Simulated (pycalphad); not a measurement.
Source of the numbers: pycalphad with the COST 507 light-alloy database (1999); pressure 1 atm. The database dates from 1999; later assessments differ in places, in temperatures and in the compounds included. Amounts are mole fractions of atoms.

Give the equilibrium state of Al-7.9Zn-2.8Sn (at.%) at 580 K.

FCC_A1, fraction 0.962, with 7.3 Zn, 0.01 Sn at.%; LIQUID, fraction 0.038, with 22.5 Zn, 72.4 Sn at.%.

Give the equilibrium state of Al-7.9Zn-2.8Sn (at.%) at 420 K.

FCC_A1, fraction 0.923, with 3.3 Zn, <0.01 Sn at.%; HCP_ZN, fraction 0.049, with 99.70 Zn, 0.02 Sn at.%; BCT_A5, fraction 0.028, with 0.44 Zn, 99.24 Sn at.%.

FCC_A1 is fcc; HCP_ZN is hcp (Zn); BCT_A5 is bct (Sn).
